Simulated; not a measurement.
# Li4VO4F (Cc): the host for defect calculations

Aim: the runs on the perfect crystal Li4VO4F (Cc) that a defect calculation needs first.

Main program and level: unnamed code; plane-wave PAW DFT, PBEsol; relaxation of the host's cell and atoms; PAW set soft_1, in the first sound run; inputs show where later runs differ.

Report form: the programs' logs are mostly left out.

## (1) Starting point

Symmetry: Cc, No. 9, monoclinic system. Conventional cell: a = 6.048 Å, b = 8.614 Å, c = 8.971 Å, α = 90.00°, β = 90.70°, γ = 90.00°. Nearest to Li lie 1 F at 1.92 Å and 3 O at 2.00 to 2.06 Å. Nearest to Li lie 1 F at 1.89 Å and 3 O at 1.97 to 2.06 Å. Nearest to Li lie 1 F at 1.91 Å and 3 O at 1.96 to 2.09 Å. Li has 1 F at 1.89 Å and 3 O at 1.95 to 2.03 Å nearest. Nearest to V lie 4 O at 1.74 to 1.75 Å. Nearest to O lie 1 V at 1.75 Å and 3 Li at 1.95 to 2.06 Å. Farther neighbours and most contacts between anions are not listed.

## (2) Host cell relaxation

Lattice and positions are set free, within the symmetry that the program keeps.

Input file cell/input.yaml:

```yaml
crystal:
  lattice:
    - [3.023832, -4.306906, 0.0]
    - [3.023832, 4.306906, 0.0]
    - [-0.110082, 0.0, 8.970413]
  atoms:
    - { symbol: Li, position: [0.362419, 0.123854, 0.421691] }
    - { symbol: Li, position: [0.25458, 0.886779, 0.748524] }
    - { symbol: Li, position: [0.531964, 0.155546, 0.041804] }
    - { symbol: Li, position: [0.155546, 0.531964, 0.541804] }
    - { symbol: Li, position: [0.123854, 0.362419, 0.921691] }
    - { symbol: Li, position: [0.943226, 0.741624, 0.035473] }
    - { symbol: Li, position: [0.886779, 0.25458, 0.248524] }
    - { symbol: Li, position: [0.741624, 0.943226, 0.535473] }
    - { symbol: V, position: [0.461312, 0.64147, 0.227675] }
    - { symbol: V, position: [0.64147, 0.461312, 0.727675] }
    - { symbol: O, position: [0.901242, 0.700614, 0.631826] }
    - { symbol: O, position: [0.766108, 0.415846, 0.902289] }
    - { symbol: O, position: [0.560111, 0.358008, 0.246153] }
    - { symbol: O, position: [0.536855, 0.157207, 0.628393] }
    - { symbol: O, position: [0.415846, 0.766108, 0.402289] }
    - { symbol: O, position: [0.358008, 0.560111, 0.746153] }
    - { symbol: O, position: [0.700614, 0.901242, 0.131826] }
    - { symbol: O, position: [0.157207, 0.536855, 0.128393] }
    - { symbol: F, position: [0.197741, 0.030345, 0.934453] }
    - { symbol: F, position: [0.030345, 0.197741, 0.434453] }
basis:
  ecutwfc: 420
  xc_grid: 2
hamiltonian:
  xc: pbesol
  pseudopotentials: { kind: paw, paw: { folder: soft_1 }, xc_functional: pbe }
kpoints:
  mp_grid: { grid: [6, 6, 3] }
scf:
  occupations: { method: fixed }
  max_iter: 100
relax:
  f_tol: 0.005
  max_steps: 60
  cell: {}
output:
  forces: true
  stress: true
checkpoint:
  write: "../cell.run"
  compress: false
  write_wavefunctions: false
  write_every: 100000
```

Started as:

```
$ dft run input.yaml --threads 8 --pin off --max-ram 15073MiB --backend cpu --events-out ev --progress --plain --runs-dir out
```

Run time: 67 s. Hardware: 8 threads of Arm Neoverse V1, shared host; peak memory 1.2 GiB; 8.5 min of CPU time.

Step by step:

```csv
step,energy less that of the first step (eV),largest force component (eV/Å),pressure (GPa),volume (Å³)
1,0.0000,0.8478,-5.42,233.65
2,-0.1906,0.2980,-2.58,227.98
3,-0.2553,0.0864,0.17,221.38
4,-0.2563,0.0228,0.02,221.40
5,-0.2567,0.0137,0.00,221.38
6,-0.2568,0.0028,0.00,221.36
7,-0.2359,0.0027,-0.17,221.36
8,-0.2376,0.0035,0.00,220.75
9*,-0.2362,0.0035,-0.01,220.75
```

Relaxation steps marked * repeat the geometry before them on a plane-wave basis chosen anew for their cell, so energy and pressure can jump there. The log counts 2 steps on a newly chosen plane-wave basis, not all of them marked here; energy and pressure can jump at such steps.

The run keeps the 2 symmetry operations that it works with, so distortions that break them were not tested.

```csv
cell as run,before,after,change
a (Å),5.262,5.167,-1.8 %
b (Å),5.262,5.167,-1.8 %
c (Å),8.971,8.794,-2.0 %
α (°),90.40,90.15,-0.3 %
β (°),90.40,90.15,-0.3 %
γ (°),109.86,109.89,+0.0 %
volume (Å³/atom),11.68,11.04,-5.5 %
```

The atoms that moved most (Å, as changes of fractional coordinates times the final cell):

```csv
atom,dx,dy,dz,length
Li2,-0.013,0.041,-0.016,0.045
Li7,-0.013,-0.041,-0.016,0.045
Li4,-0.026,0.023,0.001,0.035
Li3,-0.026,-0.023,0.001,0.035
O11,0.006,0.033,0.007,0.034
O17,0.006,-0.033,0.007,0.034
O18,0.016,-0.027,-0.004,0.031
O14,0.016,0.027,-0.004,0.031
```

This step gave:

| Quantity | Value |
| --- | --- |
| pressure | -0.006267 GPa |

The relaxation ends with a largest force component of 0.0035 eV/Å and a pressure of -0.01 GPa.

## (3) Dielectric tensors of the host

The response to a uniform electric field gives the electronic dielectric tensor.

This step: plane-wave PAW DFPT, PBEsol; dielectric tensors, Born charges and zone-centre modes of the host; PAW set soft_1.

Input file eps/input.yaml:

```yaml
crystal:
  lattice:
    - [2.9674705026, -4.2296898142, 0.0115266021]
    - [2.9674705026, 4.2296898142, 0.0115266021]
    - [-0.0738356849, 0.0, 8.7933218294]
  atoms:
    - { symbol: Li, position: [0.3630416113, 0.121783173, 0.4217675346] }
    - { symbol: Li, position: [0.2475914251, 0.8893937917, 0.7467372413] }
    - { symbol: Li, position: [0.5302196236, 0.1484435528, 0.0419798152] }
    - { symbol: Li, position: [0.1484435528, 0.5302196236, 0.5419798152] }
    - { symbol: Li, position: [0.121783173, 0.3630416113, 0.9217675346] }
    - { symbol: Li, position: [0.9466776652, 0.7396708057, 0.035248113] }
    - { symbol: Li, position: [0.8893937917, 0.2475914251, 0.2467372413] }
    - { symbol: Li, position: [0.7396708057, 0.9466776652, 0.535248113] }
    - { symbol: V, position: [0.4645979533, 0.6380531651, 0.2286412273] }
    - { symbol: V, position: [0.6380531651, 0.4645979533, 0.7286412273] }
    - { symbol: O, position: [0.898363506, 0.7054423862, 0.6326672715] }
    - { symbol: O, position: [0.7640091642, 0.4167831982, 0.9027276222] }
    - { symbol: O, position: [0.5646831829, 0.3554425424, 0.2467639169] }
    - { symbol: O, position: [0.5362898129, 0.1630172642, 0.6279654429] }
    - { symbol: O, position: [0.4167831982, 0.7640091642, 0.4027276222] }
    - { symbol: O, position: [0.3554425424, 0.5646831829, 0.7467639169] }
    - { symbol: O, position: [0.7054423862, 0.898363506, 0.1326672715] }
    - { symbol: O, position: [0.1630172642, 0.5362898129, 0.1279654429] }
    - { symbol: F, position: [0.199476933, 0.0338702434, 0.933782815] }
    - { symbol: F, position: [0.0338702434, 0.199476933, 0.433782815] }
basis:
  ecutwfc: 420
hamiltonian:
  xc: pbesol
  pseudopotentials: { kind: paw, paw: { folder: soft_1 }, xc_functional: pbe }
kpoints:
  mp_grid: { grid: [5, 5, 3] }
scf:
  occupations: { method: fixed }
  max_iter: 100
phonons:
  method: dfpt
  dielectric: true
  rigid_motions: translations
```

Wall time 8.1 min (8 threads); peak memory 3.2 GiB; 63 min of CPU time.

Electronic dielectric tensor:

```
2.86 0.00 0.04
0.00 2.84 0.00
0.04 0.00 2.87
```

Static dielectric tensor:

```
6.80 0.00 0.37
0.00 6.13 0.00
0.37 0.00 6.62
```

The principal values of the electronic dielectric tensor are 2.82, 2.84 and 2.91. The principal values of the static dielectric tensor are 6.13, 6.33 and 7.09.

## (4) Primitive cell on a dense mesh

A dense mesh gives the host's converged energy, against which the supercell's sampling is tested.

This step: plane-wave PAW DFT, PBEsol; single point of the host's primitive cell on a dense mesh; PAW set soft_1.

dense/input.yaml, as its differences from eps/input.yaml of step 3:

```diff
@@ -28,2 +28,3 @@
   ecutwfc: 420
+  xc_grid: 2
 hamiltonian:
@@ -32,9 +33,5 @@
 kpoints:
-  mp_grid: { grid: [5, 5, 3] }
+  mp_grid: { grid: [6, 6, 3] }
 scf:
-  occupations: { method: fixed }
-  max_iter: 100
-phonons:
-  method: dfpt
-  dielectric: true
-  rigid_motions: translations
+  occupations: { method: fermi_dirac, width: 0.01 }
+  max_iter: 80
```

It took 9.2 s on 8 threads; peak memory 1.2 GiB.

## (5) Self-consistent run

This step: plane-wave PAW DFT, PBEsol; single point of the defect-free supercell, a test of its k-points; PAW set soft_1.

System of this step: Li4VO4F (Cc). It takes space group Cc (No. 9, monoclinic). The conventional cell has a = 5.935 Å, b = 8.459 Å, c = 8.794 Å, α = 90.00°, β = 90.26°, γ = 90.00°. Nearest to Li lie 1 F at 1.88 Å and 3 O at 1.97 to 2.02 Å. Nearest to Li lie 1 F at 1.86 Å and 3 O at 1.94 to 2.00 Å. Nearest to Li lie 1 F at 1.86 Å and 3 O at 1.94 to 2.07 Å. Nearest to Li lie 1 F at 1.86 Å and 3 O at 1.91 to 1.99 Å. Nearest to V lie 4 O at 1.71 to 1.72 Å. Nearest to O lie 1 V at 1.72 Å and 3 Li at 1.91 to 2.00 Å. Farther neighbours and most contacts between anions are not listed.

Input file pristine.sampling/input.yaml:

```yaml
crystal:
  lattice:
    - [5.9349410053, 0.0, 0.0230532042]
    - [0.0, 8.4593796284, 0.0]
    - [-0.0738356849, 0.0, 8.7933218294]
  atoms:
    - { symbol: Li, position: [0.2424123922, 0.8793707809, 0.4217675346] }
    - { symbol: Li, position: [0.7424123922, 0.3793707809, 0.4217675346] }
    - { symbol: Li, position: [0.0684926084, 0.8209011833, 0.7467372413] }
    - { symbol: Li, position: [0.5684926084, 0.3209011833, 0.7467372413] }
    - { symbol: Li, position: [0.3393315882, 0.8091119646, 0.0419798152] }
    - { symbol: Li, position: [0.8393315882, 0.3091119646, 0.0419798152] }
    - { symbol: Li, position: [0.3393315882, 0.1908880354, 0.5419798152] }
    - { symbol: Li, position: [0.8393315882, 0.6908880354, 0.5419798152] }
[... 28 atom lines left out ...]
    - { symbol: F, position: [0.1166735882, 0.9171966552, 0.933782815] }
    - { symbol: F, position: [0.6166735882, 0.4171966552, 0.933782815] }
    - { symbol: F, position: [0.1166735882, 0.0828033448, 0.433782815] }
    - { symbol: F, position: [0.6166735882, 0.5828033448, 0.433782815] }
basis:
  ecutwfc: 420
  xc_grid: 2
hamiltonian:
  xc: pbesol
  pseudopotentials: { kind: paw, paw: { folder: soft_1 }, xc_functional: pbe }
kpoints:
  mp_grid: { grid: [1, 1, 1], shift: [0.25, 0.25, 0.25] }
scf:
  occupations: { method: fermi_dirac, width: 0.01 }
  max_iter: 80
```

Run time: 2.2 s. Hardware: 8 threads; peak memory 0.7 GiB; 14 s of CPU time.

Numbers from this step:

```
energy over dense mesh : -2.88e-4 eV/atom
```

## (6) Defect free supercell relaxed from its symmetric sites

This cell, the one that will hold the defects, is built from the relaxed host. Its coarser k-points can move the atoms a little, so it is relaxed from the symmetric sites, as the reference for the test of stability.

This step: plane-wave PAW DFT, PBEsol; relaxation of the defect-free supercell from its symmetric sites; PAW set soft_1.

pristine.symmetric/input.yaml, as its differences from pristine.sampling/input.yaml of step 5:

```diff
@@ -57 +57,12 @@
   max_iter: 80
+output:
+  forces: true
+relax:
+  f_tol: 0.01
+  max_steps: 60
+  escape_saddle: false
+checkpoint:
+  write: "../pristine.symmetric.run"
+  compress: false
+  write_wavefunctions: false
+  write_every: 100000
```

Run time: 3.6 s. Hardware: 8 threads; peak memory 0.73 GiB.

Hardly anything moved in the relaxation; the energy changed by under 0.2 meV an atom.

## (7) Defect free supercell relaxed from displaced atoms

This step: plane-wave PAW DFT, PBEsol; relaxation of the defect-free supercell from random displacements, a test of the host's stability; PAW set soft_1.

pristine.rattled/input.yaml, as its differences from pristine.symmetric/input.yaml of step 6:

```diff
@@ -61,6 +61,6 @@
   f_tol: 0.01
-  max_steps: 60
-  escape_saddle: false
+  max_steps: 120
+  random_displacement: { amplitude: 0.08, seed: 6810 }
 checkpoint:
-  write: "../pristine.symmetric.run"
+  write: "../pristine.rattled.run"
   compress: false
```

Wall time 10 s (8 threads); peak memory 0.74 GiB.

Relaxation path:

```csv
step,energy less that of the first step (eV),largest force component (eV/Å)
1,0.0000,6.1254
2,-1.4429,2.7847
3,-1.9378,0.0850
4,-1.9480,0.0276
5,-1.9486,0.0174
6,-1.9487,0.0047
```

The relaxation ends 49 meV an atom lower than the displaced start, with a largest force component of 0.0047 eV/Å.

## (8) Outcome

- primitive cell vectors, lengths: 5.167, 5.167, 8.794 Å
- electronic dielectric constant: principal values (2.82, 2.84, 2.91)
- static dielectric constant: principal values (6.13, 6.33, 7.09)
- gap on the k-mesh of the response run (PBEsol): 4.07 eV
- supercell relaxed in its symmetry less the displaced and relaxed one: 0.000 eV
- energy an atom at one point at (¼, ¼, ¼) less that on the dense mesh: 0.000 eV

**Reading.** Step 7: The energy fell by 1.949 eV from the randomly displaced start; the atoms end within 0.005 Å of the sites as typed, once the mean shift is taken out. The displaced cell ends within 0.01 eV of the symmetric one relaxed in its symmetry, so no lower structure shows in this supercell. The k-mesh can miss the band edges, so this gap is an upper bound at this level. All at zero temperature.

[Logs are printed without paths, hosts, clocks, repeated set-up lines and the standing remarks that a program may print on its own settings, such as how far it seeks lower states.]

[Hosts, paths, dates, database ids (printed as entryN), source tags and the programs' standing remarks are cut or masked in the printed files.]

[Runs of the host that timed out are not shown.]

[For some hosts the program warned that the k-mesh of the response run may be too coarse for force constants and the static dielectric constant; such warnings are not always shown.]
